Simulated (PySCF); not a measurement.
Gas-phase reaction: SiF₃ + F ⇌ SiF₄

Method: PySCF energies plus ideal-gas RRHO corrections (1 bar). 'Table' is the NASA 1993 thermochemical table (part measured, part estimated). After a fit of one offset per element over all species, the range-separated, M06-2X, PBE0/def2-QZVP and CCSD(T)/def2-TZVPP enthalpies, where run, lie to one side of the table for SiF₃ (+99 kJ/mol): a fault of the table's entry, another state or a shared error of the levels is possible; this was not checked at source. † marks an energy on the PBE0/def2-TZVP geometry and frequencies. MP2 freezes the core. Open shells (unrestricted): SiF₃ (multiplicity 2), F (multiplicity 2, electronic degeneracy 6); the rest are closed-shell singlets. Spin-orbit splitting is ignored; it lowers the true energy and changes the entropy of F. For this reaction the table lies outside the span of B3LYP, CCSD(T), M06-2X, MP2, PBE0, r2SCAN, ωB97M-V, ωB97X-V in their largest bases here; which side is off was not settled. MP2 isn't extrapolated to the basis-set limit; its ΔH°(298 K) is -664.8 kJ in def2-SVP and -705.8 kJ in def2-TZVPP. The harmonic model lacks anharmonicity and excited electronic states, which grow with temperature; levels with a mode under 35 cm⁻¹ are left out. The table's entry may be an old estimate for SiF₃ (not checked at source).

```tsv
level	ΔH°(298 K), kJ	minus table	ΔG°(600 K), kJ
table	-609.0	-	-513.3
BLYP/def2-TZVP†	-655.8	-46.8	-559.5
MP2/def2-SVP†	-664.8	-55.8	-568.5
PBE0/def2-QZVP†	-659.8	-50.8	-563.5
LDA/def2-TZVP†	-762.1	-153.1	-665.8
ωB97X-V/def2-TZVP†	-680.1	-71.1	-583.8
```
